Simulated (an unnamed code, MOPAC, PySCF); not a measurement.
Pair of molecules: FH2Sb (SMILES [F][SbH2]) (first 4 atoms) with FH2Sb (SMILES [F][SbH2]); geometry from B3LYP-D3(BJ)/def2-TZVP, rigid monomers moved along the line of their centres of mass till F1···Sb6 is 3.31 Å.
(charge 0, multiplicity 1):
```csv
atom,x (Å),y (Å),z (Å)
F,1.0039,-0.0292,0.9128
Sb,-0.7070,-0.0093,-0.0477
H,-1.1484,-1.5950,0.4409
H,0.0398,-0.6568,-1.4681
F,-0.8947,0.1060,3.2538
Sb,0.7816,-0.2586,4.2062
H,0.9016,-1.8759,3.6422
H,-0.0856,-0.8105,5.5983
```

Counterpoise-corrected where a basis set is named; no monomer relaxation. Rows marked so take none.

Rows in 3-21G, LANL2DZ carry no dispersion term and start afresh at each structure; the Pople sets are all-electron and without relativity. LANL2DZ brings its own core potentials from Na on. The state reached by PM7 isn't checked; PM7 holds dispersion and hydrogen-bond terms.

Codes used: unnamed code (Gaussian basis) for Hartree–Fock, density functionals and correlated methods; MOPAC for PM7 (differences of heats of formation); PySCF for 3-21G rows, LANL2DZ rows, the dispersion terms. Values without a source in brackets are computed. In def2 rows elements past Kr take small-core potentials, without spin–orbit coupling.

One of these levels gives -619.4 meV for the interaction energy. Which one is it?
(A) B3LYP/3-21G (no counterpoise)
(B) PM7
(C) B3LYP/LANL2DZ (no counterpoise)
(D) PBE-D3(BJ)/def2-TZVPPD

A, B3LYP/3-21G (no counterpoise). The others give -101.0 (PM7), -245.8 (PBE-D3(BJ)/def2-TZVPPD), -325.3 (B3LYP/LANL2DZ (no counterpoise))

The unnamed code is a quantum-chemistry and plane-wave program.
